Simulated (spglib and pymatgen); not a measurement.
```cif
data_Co4Ge8Nd4
_chemical_formula_sum 'Nd4 Co4 Ge8'
_space_group_name_H-M_alt 'Cmcm'
_space_group_IT_number 63
_space_group_name_Hall '-C 2c 2'
_cell_length_a 4.25015
_cell_length_b 16.55543
_cell_length_c 4.19191
_cell_angle_alpha 90.000
_cell_angle_beta 90.000
_cell_angle_gamma 90.000
loop_
_space_group_symop_operation_xyz
  'x, y, z'
  '-x, -y, -z'
  '-x, -y, z+1/2'
  'x, y, -z+1/2'
  'x, -y, -z'
  '-x, y, z'
  '-x, y, -z+1/2'
  'x, -y, z+1/2'
  'x+1/2, y+1/2, z'
  '-x+1/2, -y+1/2, -z'
  '-x+1/2, -y+1/2, z+1/2'
  'x+1/2, y+1/2, -z+1/2'
  'x+1/2, -y+1/2, -z'
  '-x+1/2, y+1/2, z'
  '-x+1/2, y+1/2, -z+1/2'
  'x+1/2, -y+1/2, z+1/2'
loop_
_atom_site_label
_atom_site_type_symbol
_atom_site_symmetry_multiplicity
_atom_site_Wyckoff_symbol
_atom_site_fract_x
_atom_site_fract_y
_atom_site_fract_z
_atom_site_occupancy
Nd1 Nd 4 c 0.00000 0.10875 0.25000 1
Co1 Co 4 c 0.00000 0.31684 0.25000 1
Ge1 Ge 4 c 0.00000 0.45411 0.25000 1
Ge2 Ge 4 c 0.00000 0.25023 0.75000 1
```

Do the factor-group analysis of the Γ-point phonons.

Point group mmm, 8 atoms in the primitive cell, 24 modes. Γ = 4Ag + 4B1g + 4B3g + 4B1u + 4B2u + 4B3u. Acoustic: B1u + B2u + B3u. IR active: 3B1u + 3B2u + 3B3u. Raman active: 4Ag + 4B1g + 4B3g. Silent: none. (Labels as in phonopy's character tables, standard setting.)

Coordinates from mp-1080572 of the Materials Project (computed, not measured). Worked out with spglib and pymatgen to 0.01 Å.
